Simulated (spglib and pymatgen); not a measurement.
```
Na3Bi
1.0
    0.00000     3.79525     3.79525
    3.79525     0.00000     3.79525
    3.79525     3.79525     0.00000
Na Bi
3 1
Direct
  0.25000   0.25000   0.25000
  0.75000   0.75000   0.75000
  0.50000   0.50000   0.50000
  0.00000   0.00000   0.00000
```

Give the reciprocal lattice vectors (with 2π) and the volume of the Brillouin zone.

rows in 1/Å:
```
-0.8278   0.8278   0.8278
 0.8278  -0.8278   0.8278
 0.8278   0.8278  -0.8278
```

Zone volume 2.269 Å⁻³.

How many irreducible k-points remain of a Γ-centred 8×8×8 mesh, with time reversal?

29 of 512.

Coordinates from mp-977189 of the Materials Project (computed, not measured). By spglib and pymatgen, symprec 0.01 Å.
